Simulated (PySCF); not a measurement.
Gas-phase reaction: 3 vinylsilane + 2 CF₂ ⇌ Si(CH₃)₄ + Si₂H₆ + 4 CF

Method: PySCF energies plus ideal-gas RRHO corrections (1 bar). † marks an energy on the PBE0/def2-TZVP geometry and frequencies. MP2 freezes the core. Open shells (unrestricted): CF (multiplicity 2); the rest are closed-shell singlets. Spin-orbit splitting is ignored; it lowers the true energy and changes the entropy of CF. MP2 isn't extrapolated to the basis-set limit.

ωB97M-V/def2-TZVP† gives ΔH°(298 K) = 942 kJ.

Problem. What do PBE0/def2-SVP†, MP2/def2-TZVPP†, MP2/def2-SVP† give?

Solution. PBE0/def2-SVP†: 944 kJ; MP2/def2-TZVPP†: 979 kJ; MP2/def2-SVP†: 976 kJ. For scale, ΔH°(298 K) is 942 kJ at this level, 908 kJ at ωB97X-V/def2-TZVP†, and runs from 665 to 1095 kJ over the 17 levels computed.
